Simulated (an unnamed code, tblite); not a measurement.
Potential energy surface of CH2, triplet: symmetric bend, bond length relaxed. Scanned: H-C-H angle. Other coordinates (C-H bond length) were minimised at PBE0/def2-TZVP.

Cartesian coordinates as functions of the variables (Å; names that start with a are angles):
```
C  0  0  0
H  r*sin(a/2)  0  r*cos(a/2)
H  -r*sin(a/2)  0  r*cos(a/2)
```

Methods: GFN2-xTB, 300 K electronic temperature (tblite); CCSDT(Q)/def2-SVP = unnamed code with CCSDT(Q) on UHF/def2-SVP, frozen core; MRCISD+Q/def2-SVP = FIC MRCISD+Q on CASSCF(6,6)/def2-SVP, frozen core run with the unnamed code; NEVPT4(SD)/def2-SVP = FIC NEVPT4(SD) on CASSCF(6,6)/def2-SVP, frozen core run with the unnamed code; CCSDT/def2-SVP = CCSDT on UHF/def2-SVP, frozen core run with the unnamed code; FCI/def2-SVP = full CI/def2-SVP, frozen core in the unnamed code.

Energies in kcal/mol, each method relative to its own lowest point.

```tsv
a / °	GFN2-xTB	CCSDT(Q)/def2-SVP	MRCISD+Q/def2-SVP	NEVPT4(SD)/def2-SVP	CCSDT/def2-SVP	FCI/def2-SVP
170.61	3.0	6.4	6.4	6.3	6.4	6.4
164.22	2.5	5.3	5.3	5.3	5.4	5.4
154.99	1.5	3.3	3.3	3.3	3.3	3.4
148.68	0.7	2.0	1.9	1.9	2.0	2.0
140.64	0.1	0.6	0.6	0.6	0.6	0.6
130.24	0.0	0.0	0.0	0.0	0.0	0.0
124.78	0.5	0.5	0.5	0.5	0.4	0.4
114.83	2.7	2.9	2.9	2.9	2.9	2.9
108.79	5.0	5.6	5.6	5.6	5.6	5.6
100.83	9.5	10.7	10.7	10.7	10.7	10.7
93.19	15.5	17.4	17.4	17.3	17.4	17.4
84.95	24.3	26.6	26.6	26.6	26.6	26.6
78	—	36.3	36.3	36.2	36.3	36.3
66.65	—	56.1	56.1	56.0	56.2	56.1
```

A dash means that the run gave no value there, or that the column was ended at a point which the program doubted or which failed a test of continuity chosen for this set; such a test can also cut sound points.

The scan ran from 180.0 to 60.0; beyond the range shown the relaxed coordinates jump or full CI changes its symmetry label.
